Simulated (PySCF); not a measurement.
PySCF input file for CH3BrCl2Si, SMILES C[Si](Cl)(Cl)Br, TDA-PBE0/def2-SVPD. Geometry optimised at TPSSh-D3(BJ)/def2-SVP.

```python
import numpy as np
from pyscf import gto, scf, dft, tdscf

mol = gto.M(
    atom='''
    C    -0.79289877   -2.12268434    0.00000001
    Si   -0.48544890   -0.29173277    0.00000000
    Cl   -1.32705564    0.57804057   -1.67013902
    Cl   -1.32705564    0.57804058    1.67013902
    Br    1.69261231    0.13274496   -0.00000000
    H    -0.34572917   -2.57984421   -0.89602767
    H    -0.34572917   -2.57984421    0.89602770
    H    -1.87640352   -2.31940007    0.00000002
    ''',
    basis='def2-SVPD',
    charge=0,
    spin=0,
    symmetry=True,
    max_memory=1600,
    verbose=4,
)
mf = dft.RKS(mol, xc='pbe0').density_fit(auxbasis='def2-universal-jkfit')
mf.grids.level = 3
mf.conv_tol = 1e-9
mf.max_cycle = 100
mf.kernel()
mf.grids = dft.Grids(mol).set(level=1).build(with_non0tab=True)  # coarser grid for the response kernel
td = tdscf.TDA(mf)
td.singlet = True
td.nstates = 10
td.conv_tol = 1e-4
td.positive_eig_threshold = 1e-6
td.kernel(x0=td.get_init_guess(mf, 15))
td.analyze()
tt = tdscf.TDA(mf)
tt.singlet = False
tt.nstates = 4
tt.conv_tol = 1e-4
tt.positive_eig_threshold = 1e-6
tt.kernel(x0=tt.get_init_guess(mf, 9))
tt.analyze(verbose=3)
```

Log of the run:

```
PySCF version 2.14.0

[INPUT] verbose = 4
[INPUT] num. atoms = 8
[INPUT] num. electrons = 92
[INPUT] charge = 0
[INPUT] spin (= nelec alpha-beta = 2S) = 0
[INPUT] symmetry True subgroup None
[INPUT] Mole.unit = angstrom
[INPUT] Symbol           X                Y                Z      unit          X                Y                Z       unit  Magmom
[INPUT]  1 C     -0.792898770000  -2.122684340000   0.000000010000 AA   -1.498361519805  -4.011292051503   0.000000018897 Bohr   0.0
[INPUT]  2 Si    -0.485448900000  -0.291732770000   0.000000000000 AA   -0.917365468471  -0.551295036861   0.000000000000 Bohr   0.0
[INPUT]  3 Cl    -1.327055640000   0.578040570000  -1.670139020000 AA   -2.507771711659   1.092338366187  -3.156105337749 Bohr   0.0
[INPUT]  4 Cl    -1.327055640000   0.578040580000   1.670139020000 AA   -2.507771711659   1.092338385085   3.156105337749 Bohr   0.0
[INPUT]  5 Br     1.692612310000   0.132744960000   0.000000000000 AA    3.198573700967   0.250851618816   0.000000000000 Bohr   0.0
[INPUT]  6 H     -0.345729170000  -2.579844210000  -0.896027670000 AA   -0.653333444573  -4.875199000945  -1.693246896332 Bohr   0.0
[INPUT]  7 H     -0.345729170000  -2.579844210000   0.896027700000 AA   -0.653333444573  -4.875199000945   1.693246953024 Bohr   0.0
[INPUT]  8 H     -1.876403520000  -2.319400070000   0.000000020000 AA   -3.545888751970  -4.383030905597   0.000000037795 Bohr   0.0

nuclear repulsion = 604.631001973577
point group symmetry = Cs
symmetry origin: [ 2.05404717e-10 -3.28648024e-09  2.25945518e-09]
symmetry axis x: [ 1.00000000e+00  1.67684156e-09 -1.28089933e-09]
symmetry axis y: [ 1.67684156e-09 -1.00000000e+00  8.72951246e-10]
symmetry axis z: [1.28089933e-09 8.72951282e-10 1.00000000e+00]
num. orbitals of irrep A' = 100
num. orbitals of irrep A" = 63
number of shells = 67
number of NR pGTOs = 275
number of NR cGTOs = 163
basis = def2-SVPD
ecp = {}


[settings echo left out]
init E= -3821.9331890733
HOMO (A") = -0.343329070403664  LUMO (A') = -0.0551656195980255  gap/eV = 7.84133
cycle= 1 E= -3822.61483834641  delta_E= -0.682  |g|= 0.411  |ddm|= 3.83
HOMO (A") = -0.317267824436414  LUMO (A') = -0.0462110394010984  gap/eV = 7.37583
cycle= 2 E= -3822.5946629238  delta_E= 0.0202  |g|= 0.487  |ddm|= 1.34
HOMO (A") = -0.318265501414305  LUMO (A') = -0.0207602050290974  gap/eV = 8.09553
cycle= 3 E= -3822.66042198056  delta_E= -0.0658  |g|= 0.0625  |ddm|= 0.765
HOMO (A") = -0.323251006998574  LUMO (A') = -0.0268255964928419  gap/eV = 8.06615
cycle= 4 E= -3822.66137612721  delta_E= -0.000954  |g|= 0.0172  |ddm|= 0.0978
HOMO (A") = -0.324015354597506  LUMO (A') = -0.0258050354637507  gap/eV = 8.11472
cycle= 5 E= -3822.66145690894  delta_E= -8.08e-05  |g|= 0.00491  |ddm|= 0.0285
HOMO (A") = -0.323385109924566  LUMO (A') = -0.0254965946876404  gap/eV = 8.10596
cycle= 6 E= -3822.66146382644  delta_E= -6.92e-06  |g|= 0.00106  |ddm|= 0.0078
HOMO (A") = -0.323474826275771  LUMO (A') = -0.0255945193515434  gap/eV = 8.10574
cycle= 7 E= -3822.66146407931  delta_E= -2.53e-07  |g|= 0.000148  |ddm|= 0.00169
HOMO (A") = -0.323484852942574  LUMO (A') = -0.0255941883142734  gap/eV = 8.10602
cycle= 8 E= -3822.66146408519  delta_E= -5.87e-09  |g|= 5.36e-05  |ddm|= 0.000308
HOMO (A") = -0.32347739107907  LUMO (A') = -0.0255916494379376  gap/eV = 8.10588
cycle= 9 E= -3822.66146408597  delta_E= -7.79e-10  |g|= 1.04e-05  |ddm|= 9.4e-05
HOMO (A") = -0.323479337524396  LUMO (A') = -0.0255921267406016  gap/eV = 8.10592
Extra cycle  E= -3822.66146408597  delta_E= -3.64e-12  |g|= 1.07e-05  |ddm|= 2.97e-05
converged SCF energy = -3822.66146408597
tot grids = 38976
Overwritten attributes  positive_eig_threshold  of <class 'pyscf.tdscf.rks.TDA'>


******** <class 'pyscf.tdscf.rks.TDA'> for <class 'pyscf.df.df_jk.DFSymAdaptedRKS'> ********
nstates = 10 singlet
deg_eia_thresh = 1.000e-03
wfnsym = None
conv_tol = 0.0001
eigh lindep = 1e-12
eigh level_shift = 0
eigh max_cycle = 100


Excitation energies (eV)
[6.72502528 6.81591341 7.46103336 7.49557037 7.77708916 7.88274566
 7.91388038 7.98010307 8.02780049 8.09621301]

** Singlet excitation energies and oscillator strengths **
Excited State   1:   A"      6.72503 eV    184.36 nm  f=0.0110
      46 -> 47        0.69660
Excited State   2:   A'      6.81591 eV    181.90 nm  f=0.0252
      45 -> 47        0.69070
      45 -> 48       -0.10174
Excited State   3:   A'      7.46103 eV    166.18 nm  f=0.0543
      44 -> 47        0.67405
      46 -> 49        0.11631
Excited State   4:   A"      7.49557 eV    165.41 nm  f=0.0275
      43 -> 47        0.68217
Excited State   5:   A"      7.77709 eV    159.42 nm  f=0.0043
      42 -> 47       -0.47531
      45 -> 49       -0.20965
      46 -> 48       -0.37468
      46 -> 50        0.26607
Excited State   6:   A"      7.88275 eV    157.29 nm  f=0.0121
      42 -> 47       -0.11737
      45 -> 49        0.65655
      46 -> 48       -0.11029
      46 -> 50        0.15265
Excited State   7:   A'      7.91388 eV    156.67 nm  f=0.0154
      45 -> 48        0.23975
      45 -> 50       -0.31322
      46 -> 49       -0.56175
Excited State   8:   A"      7.98010 eV    155.37 nm  f=0.0026
      42 -> 47        0.47815
      44 -> 49       -0.13459
      46 -> 48       -0.36774
      46 -> 50        0.31248
Excited State   9:   A'      8.02780 eV    154.44 nm  f=0.0272
      41 -> 47       -0.65207
      43 -> 49       -0.11101
      44 -> 48       -0.10480
      45 -> 48       -0.11738
Excited State  10:   A"      8.09621 eV    153.14 nm  f=0.0154
      46 -> 48       -0.42617
      46 -> 50       -0.54044

** Transition electric dipole moments (AU) **
state          X           Y           Z        Dip. S.      Osc.
  1         0.0000      0.0000      0.2583      0.0667      0.0110
  2        -0.2126      0.3255     -0.0000      0.1512      0.0252
  3         0.4258      0.3404     -0.0000      0.2972      0.0543
  4        -0.0000      0.0000      0.3870      0.1498      0.0275
  5        -0.0000     -0.0000      0.1501      0.0225      0.0043
  6        -0.0000      0.0000      0.2504      0.0627      0.0121
  7         0.2653     -0.0946      0.0000      0.0793      0.0154
  8        -0.0000      0.0000      0.1156      0.0134      0.0026
  9        -0.3187      0.1914     -0.0000      0.1382      0.0272
 10         0.0000     -0.0000     -0.2783      0.0774      0.0154

** Transition velocity dipole moments (imaginary part, AU) **
state          X           Y           Z        Dip. S.      Osc.
  1        -0.0000     -0.0000      0.0704      0.0050      0.0134
  2        -0.0414      0.0980     -0.0000      0.0113      0.0301
  3         0.0960      0.1113      0.0000      0.0216      0.0525
  4         0.0000     -0.0000      0.1002      0.0100      0.0243
  5         0.0000     -0.0000      0.0596      0.0035      0.0083
  6         0.0000      0.0000      0.0696      0.0048      0.0111
  7         0.0677     -0.0336      0.0000      0.0057      0.0131
  8         0.0000     -0.0000      0.0092      0.0001      0.0002
  9        -0.1030      0.0533      0.0000      0.0135      0.0304
 10         0.0000     -0.0000     -0.0585      0.0034      0.0077

** Transition magnetic dipole moments (imaginary part, AU) **
state          X           Y           Z
  1        -0.0485     -0.0705     -0.0000
  2        -0.0000     -0.0000     -0.1166
  3         0.0000      0.0000      0.2206
  4        -0.3341      0.0185      0.0000
  5         0.0011      0.1130      0.0000
  6         0.4898      0.0688     -0.0000
  7         0.0000     -0.0000      0.1761
  8        -0.0418      0.2475     -0.0000
  9         0.0000      0.0000     -0.3797
 10         0.0893     -1.4310      0.0000


******** <class 'pyscf.tdscf.rks.TDA'> for <class 'pyscf.df.df_jk.DFSymAdaptedRKS'> ********
nstates = 4 triplet
deg_eia_thresh = 1.000e-03
wfnsym = None
conv_tol = 0.0001
eigh lindep = 1e-12
eigh level_shift = 0
eigh max_cycle = 100


Excitation energies (eV)
[6.23618437 6.28816036 6.89454661 7.01297172]

** Triplet excitation energies and oscillator strengths **
Excited State   1:   A"      6.23618 eV    198.81 nm  f=0.0000
Excited State   2:   A'      6.28816 eV    197.17 nm  f=0.0000
Excited State   3:   A'      6.89455 eV    179.83 nm  f=0.0000
Excited State   4:   A"      7.01297 eV    176.79 nm  f=0.0000
```

The calculation finished and met its thresholds.
